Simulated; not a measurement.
# Stack of W2NF2 MXene under WGe2N4, shifted by a third of the diagonal in a perpendicular field, part 2 of 4

What dipole does a perpendicular field induce in the stack of W2NF2 MXene under WGe2N4, shifted by a third of the diagonal? A positive field points along +c.

Plane-wave DFT, LDA, built-in PAW.

So far. Step 2 (Relaxation): The lattice constant a goes from 3.037 to 2.879 Å.

## (3) Atoms held, field 0, start network

A sawtooth potential applies the field, turning back in the middle of the vacuum. With the dipole correction the typed value is the field outside the slab. The induced dipole is small, so the SCF threshold is tight.

The cell differs from the one that the last finished run ended in (c 60.429 → 33.894 Å).

input.yaml

```yaml
crystal:
  lattice:
    - [2.8788847467, 0.0, 0.0]
    - [-1.4394423734, 2.4931873252, 0.0]
    - [0.0, 0.0, 33.8938388385]
  atoms:
    - { symbol: F, position: [0.3333333333, 0.6666666667, 0.2655349854] }
    - { symbol: W, position: [0.6666666667, 0.3333333333, 0.3096457451] }
    - { symbol: "N", position: [0.0, 0.0, 0.3512113033] }
    - { symbol: W, position: [0.3333333333, 0.6666666667, 0.3927805606] }
    - { symbol: F, position: [0.6666666667, 0.3333333333, 0.4368602575] }
    - { symbol: "N", position: [0.3333333333, 0.6666666667, 0.5133932915] }
    - { symbol: Ge, position: [0.6666666667, 0.3333333333, 0.5328847252] }
    - { symbol: "N", position: [0.6666666667, 0.3333333333, 0.5874622626] }
    - { symbol: W, position: [0.3333333333, 0.6666666667, 0.6239151795] }
    - { symbol: "N", position: [0.6666666667, 0.3333333333, 0.6603683721] }
    - { symbol: Ge, position: [0.6666666667, 0.3333333333, 0.7149414484] }
    - { symbol: "N", position: [0.3333333333, 0.6666666667, 0.7344650146] }
kpoints:
  mp_grid: { grid: [18, 18, 1] }
  band_path:
    path: [[0, 0, 0], [0.5, 0, 0], [0.33333333, 0.33333333, 0], [0, 0, 0]]
    npoints: 16
hamiltonian:
  xc: lda
scf:
  occupations: { method: fermi_dirac, width: 0.02585 }
  convergence: { dr2_threshold: 1.0e-10 }
efield:
  axis: 3
  dipole_correction: true
  ramp_position: 0.97
  ramp_width: 0.06
  amplitude: 0
output:
  dos: { projected: true, e_range: [-6, 5] }
  bader: true
  write_potential: true
  write_density: true
  volumetric_format: npy
  elf: true
```

Started as:

```bash
dft run input.yaml --threads 4 --pin off --max-ram 12288MiB --backend cpu --events-out ev --progress --plain --runs-dir out
```

Numbers of over 12 decimals in the logs are rounded to 6 here.

What it wrote:

```text
[...]
Crystal: 12 atoms, lattice volume = 243.276 Å³
Basis set: ecut = 420 eV, 4745 PW (Γ)
Bands: 67, of which v1, the nominal top of the filled ones, is band 55 counted from 1 (54 counted from 0)
Symmetry: 6 space group operations
[...]
k-points: 37 of 324 (time reversal used)
[...]
SCF iter   1: F=—  HF=-42278.810835 eV  |F-HF|=—  |Δ(HF+E_count)|=         —  Δρ=1.42e-2  dr2=5.74e-1  ethr=1.77e-3  p=0.001 e·Å  D=9.03e-4 V/Å  ΔV_dip=-0.03 eV  dr2_dipole=9.92e-5  V_vac-E_F(+/−)=5.15/5.18 eV  ⟨swp⟩=9.0  Hψ=12442  notcnv=0  defer=22
efield: sawtooth ramp at fractional position 0.9700 (set: `efield.ramp_position`, or a place that a band, a saddle search or an elastic batch's reference lends), width 0.0600; the density the first Hamiltonian is built on has a dipole p = 0.001 e·Å; the dipole correction subtracts the counter field D = 9.03e-4 V/Å, which shifts the + side's vacuum level by -0.03 eV against the − side's; the planar-averaged density in the ramp window peaks in size at 6.0e-5 e/Å³
[...]
SCF iter   2: F=—  HF=-42280.102407 eV  |F-HF|=—  |Δ(HF+E_count)|=    1.29e0  Δρ=3.24e-2  dr2=3.40e1  ethr=5.27e-4  p=0.084 e·Å  D=6.25e-2 V/Å  ΔV_dip=-2.12 eV  dr2_dipole=6.65e0  V_vac-E_F(+/−)=2.94/5.06 eV  ⟨swp⟩=4.7  Hψ=5854  notcnv=0  defer=195  recentre
[...]
SCF iter  19: F=-42278.690561 eV  HF=-42278.690561 eV  |F-HF|=1.31e-10  |Δ(HF+E_count)|=  6.33e-10  Δρ=1.92e-7  dr2=5.16e-11  ethr=1.00e-12  p=-0.003 e·Å  D=-1.99e-3 V/Å  ΔV_dip=0.07 eV  dr2_dipole=5.33e-13  V_vac-E_F(+/−)=5.26/5.19 eV  ⟨swp⟩=13.1  Hψ=8190  notcnv=0
SCF 1 converged in 19 iterations: F = -42278.690561 eV  dr2 = 5.16e-11
[...]
NSCF: frozen V_eff on 49 k-points
efield: sawtooth ramp at fractional position 0.9700 (kept from the solve that this one continues, or follows in the run), width 0.0600; the density the first Hamiltonian is built on has a dipole p = -0.003 e·Å; the dipole correction subtracts the counter field D = -1.99e-3 V/Å, which shifts the + side's vacuum level by +0.07 eV against the − side's; the planar-averaged density in the ramp window peaks in size at 1.1e-5 e/Å³
[...]
SCF converged after 19 iterations
Free energy (F): -42278.690561 eV
[...]
Internal energy: -42278.685290 eV  (E = F + TS)
E sigma→0 (E₀):  -42278.687926 eV
Entropy (-TS):   -0.005272 eV (-0.439 meV/atom)
Fermi energy:    5.746722 eV
Dipole field:    D = -0.001987 V/Å  (p = -0.002671 e·Å, saw-weighted, corrected)
Work function:   Φ+ = 5.2569 eV   Φ− = 5.1896 eV
Levels:          The Fermi level and band energies are counted from a zero that moves with the ramp; work functions are not
[...]
--- Band table (eV; the first three rows and the last of 37) ---
  k-point 0: bands = [... 51 lower, 4.2237, 4.2237, 4.7667, 4.9196, 5.6547, 5.6547, 6.4023, 6.4023, ... 8 higher]
  k-point 1: bands = [... 51 lower, 4.0450, 4.3140, 4.8775, 4.9397, 5.5179, 5.6799, 6.3079, 6.4614, ... 8 higher]
  k-point 2: bands = [... 51 lower, 3.7221, 4.5838, 4.8556, 5.0056, 5.2363, 5.7833, 6.2346, 6.6038, ... 8 higher]
  k-point 36: bands = [... 51 lower, 4.5479, 5.2321, 5.2702, 5.2790, 6.8002, 6.8021, 7.2027, 8.1578, ... 8 higher]
--- Bader charges: 12 sites ---
  site symbol  charge [e]  shift [e]
     0      F     -0.6801     0.0013
     1      W      1.4137     0.0031
     2      N     -1.4671     0.0037
     3      W      1.4135     0.0031
     4      F     -0.6886     0.0013
     5      N     -1.4614     0.0202
     6     Ge      1.9792     0.0258
     7      N     -1.4157     0.0052
     8      W      1.8130     0.0007
     9      N     -1.4157     0.0052
    10     Ge      1.9776     0.0258
    11      N     -1.4684     0.0202
  estimated error of the sums over rays = 5.5e-4 e
```

Wall time 96 s (4 threads of AMD EPYC 7R43, shared host); peak memory 1.1 GiB.

This step gave:

- energy at zero smearing: -42278.6879 eV
- work function, upper face: 5.257 eV
- work function, lower face: 5.190 eV
- dipole along the normal: -0.002671 e·Å
- step between the vacuum levels: 0.06735 eV

Running mean over a fixed 2.7 Å (it still follows the layers) of the planar mean; the ramp of the sawtooth is left out. Table of electron's electrostatic potential energy less the Fermi level by z:

z (Å), electron's electrostatic potential energy less the Fermi level (eV) and a bar from the least value:
```
        4        5.2 ##############################
        5        5.2 ##############################
        6        5.2 ##############################
        7        5.0 ##############################
        8        1.7 #########################
        9       -4.9 ###############
       10      -12.7 ###
       11      -14.0 #
       12      -13.4 ##
       13      -13.9 #
       14      -12.0 ####
       15       -3.2 #################
       16       -0.5 #####################
       17       -6.2 #############
       18       -9.9 #######
       19       -9.2 ########
       20      -10.6 ######
       21      -14.5 
       22      -12.1 ####
       23       -8.6 #########
       24      -10.2 #######
       25       -7.9 ##########
       26       -0.3 ######################
       27        5.0 ##############################
       28        5.2 ##############################
       29        5.3 ##############################
       30        5.3 ##############################
```

The density of states has structure finer than the step of the table below, so its rows give means over 0.2 eV, whole bins alone (the curve runs from -6 to 1.99 eV). Peaks (eV: height): -3.93: 8.69, -3.44: 11.5, -3.35: 9.52, -2.11: 10.7, 1.33: 9.27, 1.64: 11.9, 1.83: 10.7.

The density of states by energy, zero at the Fermi level; means over each step:

```csv
energy (eV),density of states (states/eV a cell)
-5.8,4.30
-5.6,4.06
-5.4,4.04
-5.2,3.70
-5.0,3.68
-4.8,4.44
-4.6,4.67
-4.4,4.66
-4.2,5.46
-4.0,6.25
-3.8,4.98
-3.6,5.47
-3.4,8.57
-3.2,4.86
-3.0,2.98
-2.8,2.57
-2.6,0.489
-2.4,1.40
-2.2,4.18
-2.0,5.74
-1.8,4.09
-1.6,2.16
-1.4,2.53
-1.2,2.44
-1.0,2.21
-0.8,2.54
-0.6,2.89
-0.4,2.45
-0.2,1.93
0.0,2.08
0.2,1.71
0.4,1.61
0.6,2.76
0.8,2.99
1.0,3.49
1.2,5.56
1.4,5.34
1.6,5.73
1.8,7.33
```

Projected DOS per atom over height of the atomic layer and energy from the Fermi level. Layers: F W N W F N Ge N W N Ge N from below.

Ten even steps from '_' (0.00 states/eV) to '@' (2.02 states/eV), each cell a mean:
```
__**__**__......**......
..@@__@@..______..______
__@@__@@________________
__**__**________________
__--__--________________
__==__==________________
__==__++________________
__==..==________________
__==__==________..______
__::__::________--______
__==..==________**______
__==..==________##______
__..__..________________
__..__..__::__::__::__::
__::__::__**__==..==__##
__..__..__**__==::--__++
__..__..__==__++--++__==
__..__..__--__++::++__==
__________--__--::--__--
____::____::__::::::__::
__..==..__::__......__::
____--____--..::::::..--
```
Columns: height of the atomic layer (Å) from 9 to 24.9 (not evenly spaced); rows upwards: energy from the Fermi level (eV) from -5.96 to 1.96.

The electronic bands at the labelled points (eV, zero at the Fermi level):

```csv
point,band 52,band 53,band 54,band 55,band 56,band 57,band 58,band 59
Γ,-1.52,-1.52,-0.98,-0.83,-0.09,-0.09,0.66,0.66
halfway,-1.89,-1.82,-1.00,-0.33,0.23,0.89,1.17,1.22
M,-2.39,-2.13,1.35,1.59,1.98,2.16,2.32,2.64
halfway,-1.75,-1.74,0.75,1.01,1.40,1.52,2.35,2.40
K,-1.20,-0.51,-0.48,-0.47,1.05,1.06,1.46,2.41
halfway,-2.53,-2.02,-1.36,-0.77,0.87,1.47,1.56,1.66
Γ,-1.52,-1.52,-0.98,-0.83,-0.09,-0.09,0.66,0.66
```

ELF in the ca plane at fractional y = 0.333, with atoms of W and F and Ge and N within 0.2 Å of it. It is the smooth field of the valence electrons, not physical close to the nuclei.

Ten even steps from '0' (0.00) to '9' (0.82), each cell a mean:
```
22321599720134433358996224899733334421000000
13423889950012100379678327868951012210000000
13424868960012100388248427616950002210000000
13423899940023201379788326978841013210000000
22321488610145433347885223798633345431000000
32452122100467764213432342243213567763100000
42563100001578864101111462111013578874200000
32442133100367753223542342354223567753100000
```
Columns run along c (16.0 Å, from fractional 0.37 to 0.84 of the cell), rows up along a (2.9 Å). Atoms in or near the plane, at fractional coordinates: F at (0.44, 0.67), Ge at (0.53, 0.67), N at (0.59, 0.67), N at (0.66, 0.67), Ge at (0.71, 0.67).

Valence density in the ca plane at fractional y = 0.333, with atoms of W and F and Ge and N within 0.2 Å of it. It is the smooth field of the valence electrons, not physical close to the nuclei.

Ten steps, logarithmic in the rise over the least value, from '0' (0 e/Å³) to '9' (38 e/Å³), each cell a mean:
```
00000000000000000124432111111112320000123321
00000000000000000145553100111135641000137852
00000000000000000145554100011136752000138972
00000000000000000135553100111125641000126742
00000000000000000123432111111112210000122221
00000000000000011111111111122210000000122110
00000000000000011111111122223210000000121100
00000000000000011111211111122211000000122110
```
Columns run along c (16.0 Å, from fractional 0.09 to 0.57 of the cell), rows up along a (2.9 Å). Atoms in or near the plane, at fractional coordinates: W at (0.31, 0.67), F at (0.44, 0.67), Ge at (0.53, 0.67).

Electrostatic potential energy in the ca plane at fractional y = 0.333, with atoms of W and F and Ge and N within 0.2 Å of it. With pseudopotentials it is smooth inside the atoms' cores, unlike the true potential.

Values in eV, 5 rows by 16 columns, each cell a mean:
```
-28 -29   4   1  -2 -10  10  -1 -25  -6 -15  -1 -13  -5 -25  -5
-43 -45   3   5  -9 -34   9  -7 -37 -21 -46   1 -40 -24 -37 -13
-28 -29   4   1  -2 -10  10  -1 -25  -6 -15  -1 -13  -5 -25  -5
  0  -1   2 -13  -4   8  10   5  -1   5   3 -15   1   6   0   4
  0  -1   2 -13  -4   8  10   5  -1   5   3 -15   1   6   0   4
```
Columns run along c (16.0 Å, from fractional 0.29 to 0.76 of the cell; values clipped at the 3rd and 97th percentile), rows up along a (2.9 Å). Atoms in or near the plane, at fractional coordinates: W at (0.31, 0.67), F at (0.44, 0.67), Ge at (0.53, 0.67), N at (0.59, 0.67), N at (0.66, 0.67), Ge at (0.71, 0.67).

The work function of the upper face is 5.26 eV.

## (4) Atoms held, field 0.05 V/Å

Changes to input.yaml since step 3:

```diff
@@ -33,6 +33,4 @@
   ramp_width: 0.06
-  amplitude: 0
+  amplitude: 0.05
 output:
-  dos: { projected: true, e_range: [-6, 5] }
-  bader: true
   write_potential: true
@@ -40,2 +38 @@
   volumetric_format: npy
-  elf: true
```

What it wrote:

```text
[...]
Crystal: 12 atoms, lattice volume = 243.276 Å³
Basis set: ecut = 420 eV, 4745 PW (Γ)
Bands: 67, of which v1, the nominal top of the filled ones, is band 55 counted from 1 (54 counted from 0)
Symmetry: 6 space group operations
[...]
k-points: 37 of 324 (time reversal used)
[...]
k-point 0: bands = [... 51 lower, 4.1761, 4.1761, 4.7191, 4.9661, 5.6071, 5.6071, 6.3547, 6.3547, ... 8 higher]
  k-point 1: bands = [... 51 lower, 3.9975, 4.2664, 4.8302, 4.9859, 5.4704, 5.6323, 6.2602, 6.4138, ... 8 higher]
  k-point 2: bands = [... 51 lower, 3.6750, 4.5362, 4.9000, 4.9599, 5.1890, 5.7357, 6.1871, 6.5562, ... 8 higher]
  k-point 36: bands = [... 51 lower, 4.5947, 5.1845, 5.2244, 5.2296, 6.7509, 6.7562, 7.2496, 8.1128, ... 8 higher]
[key lines of the parts left out:]
SCF converged after 23 iterations
Free energy (F): -42278.691153 eV
Fermi energy:    5.699131 eV
Dipole field:    D = 0.019583 V/Å  (p = 0.026328 e·Å, saw-weighted, corrected)
```

Run time: 70 s. Hardware: 4 threads; peak memory 1 GiB; 4.5 min of CPU time.

The dipole is 0.0263 e·Å, 0.0290 e·Å from its value without field.

## (5) Atoms held, field -0.05 V/Å

Changes to input.yaml since step 4:

```diff
@@ -33,3 +33,3 @@
   ramp_width: 0.06
-  amplitude: 0.05
+  amplitude: -0.05
 output:
```

What it wrote:

```text
[...]
Crystal: 12 atoms, lattice volume = 243.276 Å³
Basis set: ecut = 420 eV, 4745 PW (Γ)
Bands: 67, of which v1, the nominal top of the filled ones, is band 55 counted from 1 (54 counted from 0)
Symmetry: 6 space group operations
[...]
k-points: 37 of 324 (time reversal used)
[...]
k-point 0: bands = [... 51 lower, 4.2715, 4.2715, 4.8140, 4.8732, 5.7025, 5.7025, 6.4501, 6.4501, ... 8 higher]
  k-point 1: bands = [... 51 lower, 4.0927, 4.3618, 4.8914, 4.9267, 5.5657, 5.7277, 6.3557, 6.5092, ... 8 higher]
  k-point 2: bands = [... 51 lower, 3.7695, 4.6316, 4.8093, 5.0529, 5.2838, 5.8311, 6.2821, 6.6516, ... 8 higher]
  k-point 36: bands = [... 51 lower, 4.5008, 5.2800, 5.3163, 5.3285, 6.8482, 6.8497, 7.1555, 8.2028, ... 8 higher]
[key lines of the parts left out:]
SCF converged after 22 iterations
Free energy (F): -42278.691420 eV
Fermi energy:    5.794467 eV
Dipole field:    D = -0.023553 V/Å  (p = -0.031665 e·Å, saw-weighted, corrected)
```

Elapsed: 67 s, on 4 threads; peak memory 1.1 GiB.

The dipole is -0.0317 e·Å, -0.0290 e·Å from its value without field.

## (6) Single point, field 0.1 V/Å

Changes to input.yaml since step 5:

```diff
@@ -31,5 +31,5 @@
   dipole_correction: true
-  ramp_position: 0.97
-  ramp_width: 0.06
-  amplitude: -0.05
+  ramp_position: 0.9531
+  ramp_width: 0.098
+  amplitude: 0.1
 output:
```

What it wrote:

```text
[...]
Crystal: 12 atoms, lattice volume = 243.276 Å³
Basis set: ecut = 420 eV, 4745 PW (Γ)
Bands: 67, of which v1, the nominal top of the filled ones, is band 55 counted from 1 (54 counted from 0)
Symmetry: 6 space group operations
[...]
k-points: 37 of 324 (time reversal used)
[...]
k-point 0: bands = [... 51 lower, 4.1244, 4.1244, 4.6675, 5.0082, 5.5555, 5.5555, 6.3031, 6.3031, ... 8 higher]
  k-point 1: bands = [... 51 lower, 3.9460, 4.2148, 4.7786, 5.0279, 5.4188, 5.5807, 6.2085, 6.3622, ... 8 higher]
  k-point 2: bands = [... 51 lower, 3.6239, 4.4846, 4.9011, 4.9488, 5.1380, 5.6841, 6.1356, 6.5046, ... 8 higher]
  k-point 36: bands = [... 51 lower, 4.6370, 5.1328, 5.1745, 5.1762, 6.6976, 6.7062, 7.2919, 8.0637, ... 8 higher]
[key lines of the parts left out:]
SCF converged after 25 iterations
Free energy (F): -42278.693195 eV
Fermi energy:    5.647537 eV
Dipole field:    D = 0.041177 V/Å  (p = 0.055360 e·Å, saw-weighted, corrected)
```

It took 65 s on 4 threads; peak memory 1 GiB; 4.2 min of CPU time.

The dipole is 0.0554 e·Å, 0.0580 e·Å from its value without field.

## (7) Single point, field 0.2 V/Å

Changes to input.yaml since step 6:

```diff
@@ -33,3 +33,3 @@
   ramp_width: 0.098
-  amplitude: 0.1
+  amplitude: 0.2
 output:
```

What it wrote:

```text
[...]
Crystal: 12 atoms, lattice volume = 243.276 Å³
Basis set: ecut = 420 eV, 4745 PW (Γ)
Bands: 67, of which v1, the nominal top of the filled ones, is band 55 counted from 1 (54 counted from 0)
Symmetry: 6 space group operations
[...]
k-points: 37 of 324 (time reversal used)
[...]
k-point 0: bands = [... 51 lower, 4.0267, 4.0267, 4.5697, 5.0954, 5.4578, 5.4578, 6.2053, 6.2053, ... 8 higher]
  k-point 1: bands = [... 51 lower, 3.8485, 4.1170, 4.6809, 5.1147, 5.3214, 5.4829, 6.1104, 6.2644, ... 8 higher]
  k-point 2: bands = [... 51 lower, 3.5279, 4.3868, 4.8066, 5.0173, 5.0559, 5.5863, 6.0377, 6.4068, ... 8 higher]
  k-point 36: bands = [... 51 lower, 4.7245, 5.0350, 5.0750, 5.0802, 6.5964, 6.6118, 7.3793, 7.9693, ... 8 higher]
[key lines of the parts left out:]
SCF converged after 22 iterations
Free energy (F): -42278.701637 eV
Fermi energy:    5.549796 eV
Dipole field:    D = 0.084433 V/Å  (p = 0.113515 e·Å, saw-weighted, corrected)
```

It took 66 s on 4 threads; peak memory 1.1 GiB.

The dipole is 0.114 e·Å, 0.116 e·Å from its value without field.

## (8) Atoms held, field 0.3 V/Å

Changes to input.yaml since step 7:

```diff
@@ -31,6 +31,8 @@
   dipole_correction: true
-  ramp_position: 0.9531
-  ramp_width: 0.098
-  amplitude: 0.2
+  ramp_position: 0.951
+  ramp_width: 0.1022
+  amplitude: 0.3
 output:
+  dos: { projected: true, e_range: [-6, 5] }
+  bader: true
   write_potential: true
@@ -38 +40,2 @@
   volumetric_format: npy
+  elf: true
```

What it wrote:

```text
[...]
Crystal: 12 atoms, lattice volume = 243.276 Å³
Basis set: ecut = 420 eV, 4745 PW (Γ)
Bands: 67, of which v1, the nominal top of the filled ones, is band 55 counted from 1 (54 counted from 0)
Symmetry: 6 space group operations
[...]
k-points: 37 of 324 (time reversal used)
[...]
0      F     -0.6870     0.0013
     1      W      1.4083     0.0031
     2      N     -1.4670     0.0037
     3      W      1.4183     0.0031
     4      F     -0.6841     0.0013
     5      N     -1.4675     0.0202
     6     Ge      1.9790     0.0258
     7      N     -1.4167     0.0053
     8      W      1.8131     0.0007
     9      N     -1.4145     0.0052
    10     Ge      1.9778     0.0257
    11      N     -1.4597     0.0202
  estimated error of the sums over rays = 6.0e-4 e
[key lines of the parts left out:]
SCF converged after 21 iterations
Free energy (F): -42278.715907 eV
Fermi energy:    5.455152 eV
Dipole field:    D = 0.127890 V/Å  (p = 0.171939 e·Å, saw-weighted, corrected)
```

The job ended after 94 s (4 threads; peak memory 1.1 GiB).

The dipole is 0.172 e·Å, 0.175 e·Å from its value without field.

[end of part 2 of 4]

[Logs are printed without paths, hosts, clocks, repeated set-up lines and the standing remarks that a program may print on its own settings, such as how far it seeks lower states.]

[Hosts, paths, dates, database ids (printed as entryN), source tags and the programs' standing remarks are cut or masked in the printed files.]

[Maps of the electrostatic potential energy from the program leave out the sawtooth potential of an applied field or a dipole correction, so their vacuum need not be flat; planar profiles and work functions include it.]

[The density of states shown here was stored with 400 of the rows of the run's finer table, so its peaks can read low, often by over a quarter, or be missed, and its means over a window can be off by a tenth or more.]
